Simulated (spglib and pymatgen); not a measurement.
Space group Cmcm (No. 63); a = 4.0339 Å, b = 16.8155 Å, c = 4.1407 Å, α = β = γ = 90.00°

| atom | site | symmetry | x | y | z |
|---|---|---|---|---|---|
| Lu | 4c | m2m | 0.0000 | 0.1103 | 0.7500 |
| Fe | 4c | m2m | 0.0000 | 0.6779 | 0.2500 |
| Ge | 4c | m2m | 0.0000 | 0.2525 | 0.2500 |
| Ge | 4c | m2m | 0.0000 | 0.5441 | 0.2500 |

Task: List all atoms of the conventional cell.

Result: 16 atoms, in fractional coordinates:

| atom | x | y | z |
|---|---|---|---|
| Lu | 0.0000 | 0.1103 | 0.7500 |
| Lu | 0.0000 | 0.8897 | 0.2500 |
| Lu | 0.5000 | 0.3897 | 0.2500 |
| Lu | 0.5000 | 0.6103 | 0.7500 |
| Fe | 0.0000 | 0.3221 | 0.7500 |
| Fe | 0.0000 | 0.6779 | 0.2500 |
| Fe | 0.5000 | 0.1779 | 0.2500 |
| Fe | 0.5000 | 0.8221 | 0.7500 |
| Ge | 0.0000 | 0.2525 | 0.2500 |
| Ge | 0.0000 | 0.7475 | 0.7500 |
| Ge | 0.5000 | 0.2475 | 0.7500 |
| Ge | 0.5000 | 0.7525 | 0.2500 |
| Ge | 0.0000 | 0.4559 | 0.7500 |
| Ge | 0.0000 | 0.5441 | 0.2500 |
| Ge | 0.5000 | 0.0441 | 0.2500 |
| Ge | 0.5000 | 0.9559 | 0.7500 |

Coordinates from mp-973954 of the Materials Project (computed, not measured). Analysis: spglib and pymatgen, 0.01 Å.
